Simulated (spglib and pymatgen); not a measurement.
Space group P4/nmm, origin choice 1 (No. 129); a = b = 4.134 Å, c = 8.103 Å, α = β = γ = 90.00°

```tsv
atom	site	symmetry	x	y	z
Pr	2c	4mm	0.0000	0.5000	0.3489
Ti	2a	-4m2	0.0000	0.0000	0.0000
Ge	2c	4mm	0.5000	0.0000	0.2219
```

List all atoms of the conventional cell.

6 atoms, in fractional coordinates:

```json
[
 {"atom": "Pr", "x": "0.0000", "y": "0.5000", "z": "0.3489"},
 {"atom": "Pr", "x": "0.5000", "y": "0.0000", "z": "0.6511"},
 {"atom": "Ti", "x": "0.0000", "y": "0.0000", "z": "0.0000"},
 {"atom": "Ti", "x": "0.5000", "y": "0.5000", "z": "0.0000"},
 {"atom": "Ge", "x": "0.0000", "y": "0.5000", "z": "0.7781"},
 {"atom": "Ge", "x": "0.5000", "y": "0.0000", "z": "0.2219"}
]
```

Coordinates from mp-21463 of the Materials Project (computed, not measured). (spglib and pymatgen; tolerance 0.01 Å.)
